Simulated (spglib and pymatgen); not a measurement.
## Ba3SrTa2O9: one structure

An unreduced description of a crystal follows.

```
Ba3SrTa2O9
1.0
    3.04770     5.27876    15.99009
    3.04770     5.27876     0.00000
   -6.09539     0.00000    15.99009
Ba O Sr Ta
6 18 2 4
Direct
  0.40264   0.18752   0.36524
  0.69586   0.56096   0.69857
  0.44274   0.81408   0.69857
  0.86253   0.06096   0.03191
  0.90264   0.68752   0.36524
  0.60941   0.31408   0.03191
  0.08058   0.33603   0.53879
  0.92063   0.63355   0.84725
  0.70405   0.05966   0.71234
  0.89825   0.51836   0.01814
  0.22470   0.01836   0.19169
  0.37760   0.03901   0.53879
  0.22470   0.53901   0.19169
  0.38465   0.68752   0.88323
  0.92768   0.31538   0.19169
  0.92063   0.18752   0.84725
  0.93862   0.13355   0.32926
  0.37760   0.55966   0.53879
  0.60123   0.81538   0.01814
  0.92768   0.83603   0.19169
  0.36666   0.74149   0.40122
  0.40703   0.35668   0.71234
  0.08058   0.85668   0.53879
  0.38465   0.24149   0.88323
  0.65264   0.93752   0.36524
  0.15264   0.43752   0.36524
  0.32963   0.59386   0.03191
  0.97564   0.28118   0.69857
  0.14231   0.78118   0.03191
  0.16296   0.09386   0.69857
```

Problem. What is the symmetry of this crystal? Give space group, standard cell and sites.

Solution. Hexagonal, point group 6/mmm, Pearson symbol hP30; the primitive cell holds 30 atoms. Sites, in one of the equivalent choices of origin:

Space group P6₃/mmc (No. 194); a = b = 6.095 Å, c = 15.990 Å, α = β = 90.00°, γ = 120.00°

```json
[
 {"atom": "Ba", "site": "2b", "symmetry": "-6m2", "x": "0.0000", "y": "0.0000", "z": "0.2500"},
 {"atom": "Ba", "site": "4f", "symmetry": "3m.", "x": "0.6667", "y": "0.3333", "z": "0.1234"},
 {"atom": "Sr", "site": "2a", "symmetry": "-3m.", "x": "0.0000", "y": "0.0000", "z": "0.0000"},
 {"atom": "Ta", "site": "4f", "symmetry": "3m.", "x": "0.3333", "y": "0.6667", "z": "0.1563"},
 {"atom": "O", "site": "6h", "symmetry": "mm2", "x": "0.0360", "y": "0.5180", "z": "0.2500"},
 {"atom": "O", "site": "12k", "symmetry": ".m.", "x": "0.1736", "y": "0.3471", "z": "0.1015"}
]
```

Structure: Materials Project mp-540795, relaxed with DFT. Worked out with spglib and pymatgen to 0.01 Å.
